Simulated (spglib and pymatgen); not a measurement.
Data:

```cif
data_Ho2I2S2
_chemical_formula_sum 'Ho2 S2 I2'
_space_group_name_H-M_alt 'P 1'
_space_group_IT_number 1
_cell_length_a 4.15911
_cell_length_b 5.31446
_cell_length_c 9.89394
_cell_angle_alpha 90.000
_cell_angle_beta 90.000
_cell_angle_gamma 90.000
loop_
_space_group_symop_operation_xyz
  'x, y, z'
loop_
_atom_site_label
_atom_site_type_symbol
_atom_site_fract_x
_atom_site_fract_y
_atom_site_fract_z
_atom_site_occupancy
Ho1 Ho 0.50000 0.50000 0.88737 1
Ho2 Ho 0.00000 0.00000 0.11263 1
S1 S 0.50000 0.00000 0.93501 1
S2 S 0.00000 0.50000 0.06499 1
I1 I 0.50000 0.00000 0.33485 1
I2 I 0.00000 0.50000 0.66515 1
```

Problem. Determine the space group and list the independent atoms.

Solution. Orthorhombic, point group mmm, Pearson symbol oP6; the primitive cell holds 6 atoms. Sites, in one of the equivalent choices of origin:

Space group Pmmn, origin choice 1 (No. 59); a = 4.1591 Å, b = 5.3145 Å, c = 9.8939 Å, α = β = γ = 90.00°

```tsv
atom	site	symmetry	x	y	z
Ho	2a	mm2	0.0000	0.0000	0.1126
S	2b	mm2	0.0000	0.5000	0.0650
I	2b	mm2	0.5000	0.0000	0.3348
```

Structure: Materials Project mp-1018731, relaxed with DFT. (spglib and pymatgen; tolerance 0.01 Å.)
